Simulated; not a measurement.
## Habitual settings against a tight run: ZnPS3 (P1, 10 atoms in the cell)

Self-consistent single point.

```
CELL_PARAMETERS angstrom
      3.00539    -5.20512     0.00000
      3.00539     5.20512     0.00000
     -1.98559     0.00000     7.22470
ATOMIC_POSITIONS crystal
  Zn 0.65042 0.32716 0.00710
  Zn 0.31581 0.64921 0.99669
  P  0.94369 0.95393 0.85902
  P  0.03106 0.03216 0.14649
  S  0.61148 0.94316 0.76310
  S  0.40613 0.06977 0.21582
  S  0.07204 0.39918 0.23518
  S  0.93851 0.60436 0.78233
  S  0.75291 0.75552 0.22025
  S  0.27796 0.26557 0.77401
```

Method of the run: LDA (PW92), default PAW files made with PBE (plane waves).

Base settings: basis.ecutwfc = 30.9 Ry; kpoints.mp_grid.grid = 4 4 3; hamiltonian.xc = lda; hamiltonian.pseudopotentials = {kind: paw} (the program's default PAW files); scf.occupations.method = gaussian; scf.occupations.width = 0.0007 Ry.

Tight run (finer mesh or higher cutoff; not a proven limit): basis.ecutwfc: 30.9 Ry → 43.4 Ry; kpoints.mp_grid.grid: 4 4 3 → 6 6 5; scf.convergence.dr2_threshold: default (1e-07 eV) → 1e-09 eV. It gave top of the valence band (on the code's own zero) 4.04 eV; gap on the k-point mesh 1.83 eV; pressure -3.14 GPa; largest force (vector length) 4.066 eV/Å.

Quick runs, as changes from the base:
- A: the base itself
- B: basis.ecutwfc: 30.9 Ry → 15.4 Ry; kpoints.mp_grid.grid: 4 4 3 → 2 2 2; kpoints.mp_grid.shift: default → 0.5 0.5 0.5; scf.convergence.dr2_threshold: default (1e-07 eV) → 0.0001 eV
- C: basis.ecutwfc: 30.9 Ry → 21.7 Ry; kpoints.mp_grid.grid: 4 4 3 → 4 4 4; hamiltonian.xc: lda → pbesol; scf.convergence.dr2_threshold: default (1e-07 eV) → 0.001 eV [PBEsol]
- D: basis.ecutwfc: 30.9 Ry → 24.6 Ry; kpoints.mp_grid.grid: 4 4 3 → 2 2 2; scf.occupations.method: gaussian → cold; scf.occupations.width: 0.0007 Ry → 0.0147 Ry

Dashes: energy of C, another energy zero.

Gaps are read on each run's own mesh, which may miss the band edges.

† marks runs with another functional, U, potentials or spin treatment: their distance from the tight run is not a convergence error alone.

The count of work is k-points × plane waves × bands × iterations; it is no time. 

Pressures in the table are the program's without its Pulay estimate, at a fixed set of plane waves; the tight run's value above holds the estimate.

The starting cell comes from a database of computed structures (which also holds hypothetical and non-ambient phases and stackings), without a prior relaxation at this level. Its atoms were displaced at random from the sites of space group no. 12. In the base run, with a pressure of about -3 GPa the cell is away from its equilibrium volume at this level. In the base run, forces exceed 1 eV/Å.

```csv
run,energy less tight (meV/atom),pressure less tight (GPa),largest miss in a force vector (eV/Å),gap on the mesh less tight (eV),count of work / tight
A,1.1,-0.02,0.003,0.166,0.14
B,1217.8,-37.51,0.265,0.844,0.0050
C†,–,-0.91,0.232,0.309,0.076
D,25.9,-0.54,0.099,0.152,0.030
```

Among the runs at the tight run's level, the energy misses run from 1.1 to 1217.8 meV/atom.

Left out of this page: 2 runs of the series outside the window shown, repeating another row's setting, or not comparable.

Keys are those of the program.
